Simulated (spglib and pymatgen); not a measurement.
An unreduced description of a crystal follows.

```xyz
2
Lattice="-1.2671 -2.1946 4.1126 2.5341 0.0000 -4.1126 1.2671 2.1946 0.0000" Properties=species:S:1:pos:R:3 pbc="T T T"
Cu     1.3844    -1.7857     0.0933
Cu     0.1174    -1.0542     2.1496
```

Question: Determine the space group and list the independent atoms.

Answer: Hexagonal, point group 6/mmm, Pearson symbol hP2, hcp (Mg type) structure; the primitive cell holds 2 atoms. Sites, in one of the equivalent choices of origin:

Space group P6₃/mmc (No. 194); a = 2.534 Å, b = 2.534 Å, c = 4.113 Å, α = 90.00°, β = 90.00°, γ = 120.00°

```
atom  site  symmetry       x       y       z
----  ----  --------  ------  ------  ------
Cu      2c      -6m2  0.3333  0.6667  0.2500
```

The structure is the DFT-relaxed one (GGA, GGA+U or r2SCAN) of Materials Project entry mp-989782. (spglib and pymatgen; tolerance 0.01 Å.)
